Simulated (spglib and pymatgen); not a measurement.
Simulated powder pattern, Co Kα, λ = 1.79026 Å (kinematic, ideal powder, no thermal factors, no anomalous dispersion; the 14 strongest lines at most, above 1 %, up to 2θ = 90°):

| 2θ (°) | I/Imax (%) |
|---|---|
| 14.99 | 8.3 |
| 24.13 | 9.3 |
| 35.85 | 16 |
| 37.81 | 100 |
| 38.13 | 10 |
| 40.78 | 22 |
| 42.84 | 58 |
| 49.15 | 14 |
| 61.97 | 7.8 |
| 62.19 | 8.0 |
| 62.88 | 7.2 |
| 67.43 | 7.6 |
| 79.10 | 15 |
| 81.38 | 16 |

To which candidate does the pattern belong?
(A) Y5SbPd2, I4/mcm (No. 140), a = b = 7.7507 Å, c = 13.7284 Å, α = β = γ = 90.00°
(B) YZnPd, P-62m (No. 189), a = b = 7.2446 Å, c = 3.8719 Å, α = β = 90.00°, γ = 120.00°
(C) YTlPd, P-62m (No. 189), a = b = 7.7955 Å, c = 3.7944 Å, α = β = 90.00°, γ = 120.00°
(D) Y(SiPd)2, I4/mmm (No. 139), a = b = 4.1383 Å, c = 9.9233 Å, α = β = γ = 90.00°

A, Y5SbPd2, I4/mcm (No. 140), a = b = 7.7507 Å, c = 13.7284 Å, α = β = γ = 90.00°

Other candidates: YZnPd, DFT-relaxed, Materials Project mp-1078813; YTlPd, DFT-relaxed, Materials Project mp-11547; Y(SiPd)2, DFT-relaxed, Materials Project mp-4822.

Structure: Materials Project mp-1207717, relaxed with DFT. (spglib and pymatgen; tolerance 0.01 Å.)
